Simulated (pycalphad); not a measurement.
All values are pycalphad results on the COST 507 light-alloy database (1999) (1 atm), not direct measurements. These are 1990s assessments: newer ones move some temperatures and phases. Phase fractions are per mole of atoms.

Give the equilibrium state of Zn-15.85Sn (wt.%) at 570 K.

hcp (Zn), fraction 0.855, with 0.27 Sn wt.%; liquid, fraction 0.145, with 76.2 Sn wt.%.

Give the equilibrium state of Zn-15.85Sn (wt.%) at 410 K.


```
T = 410.00 K, P = 101325 Pa, N = 1 mol of atoms
G = -17923 J/mol, H = 2923 J/mol, S = 50.85 J/(mol K)  (SER reference)
chemical potentials (J/mol): Zn -17551, Sn -21515
phase             fraction      x(Zn)      x(Sn)
HCP_ZN              0.9057     0.9999   0.000113
BCT_A5              0.0943     0.0041     0.9959
```

HCP_ZN is hcp (Zn); BCT_A5 is bct (Sn).
